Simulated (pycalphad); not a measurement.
**Effect of Fe content in Mn-Fe**

CALPHAD calculation (pycalphad, COST 507 light-alloy database (1999)), 1 atm. The database dates from 1999; later assessments differ in places, in temperatures and in the compounds included. Amounts are mole fractions of atoms. Diffusion is slow at the low end, where real alloys seldom reach equilibrium.

```
alloy              liquidus (K)  first solid  solidus (K)      phases at 500 K
-----------------  ------------  -----------  -----------  -------------------
Mn-18.45Fe (at.%)           ___          fcc          ___                  ___
Mn-36.9Fe (at.%)           1557          fcc         1546  α-Mn 0.93, bcc 0.07
Mn-55.35Fe (at.%)          1620          fcc         1599  α-Mn 0.65, bcc 0.35
Mn-73.8Fe (at.%)           1692          fcc         1670  bcc 0.64, α-Mn 0.36
```

Q: Complete the blanks.

A: 
- Mn-18.45Fe (at.%), liquidus (K): 1515
- Mn-18.45Fe (at.%), solidus (K): 1513
- Mn-18.45Fe (at.%), phases at 500 K: α-Mn 1.00
